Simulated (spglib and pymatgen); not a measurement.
Space group Pnma (No. 62); a = 9.8340 Å, b = 7.4736 Å, c = 13.3211 Å, α = β = γ = 90.00°

| atom | site | symmetry | x | y | z |
|---|---|---|---|---|---|
| Cs | 4c | .m. | 0.1338 | 0.2500 | 0.0858 |
| Cs | 4c | .m. | 0.0188 | 0.7500 | 0.3208 |
| Mg | 4c | .m. | 0.2290 | 0.2500 | 0.4229 |
| Cl | 8d | 1 | 0.1776 | 0.0018 | 0.8479 |
| Cl | 4c | .m. | 0.4934 | 0.2500 | 0.0899 |
| Cl | 4c | .m. | 0.1858 | 0.7500 | 0.0865 |

List the spots of the zero-order Laue zone for the beam along [110].

one of each Friedel pair, out to 0.45 1/Å (kinematic intensities, thin crystal, no double diffraction; above 0.5 % of the strongest):

```csv
hkl,g (1/Å),d (Å),I (%)
002,0.150,6.661,0.7
1 -1 2,0.225,4.437,21
1 -1 -2,0.225,4.437,21
1 -1 3,0.281,3.559,0.8
1 -1 -3,0.281,3.559,0.8
004,0.300,3.330,100
2 -2 0,0.336,2.975,30
1 -1 4,0.344,2.906,17
1 -1 -4,0.344,2.906,17
2 -2 1,0.344,2.904,42
2 -2 -1,0.344,2.904,42
2 -2 2,0.368,2.716,16
2 -2 -2,0.368,2.716,16
2 -2 3,0.405,2.472,33
2 -2 -3,0.405,2.472,33
006,0.450,2.220,3.0
```

Structure: Materials Project mp-568909, relaxed with DFT. Worked out with spglib and pymatgen to 0.01 Å.
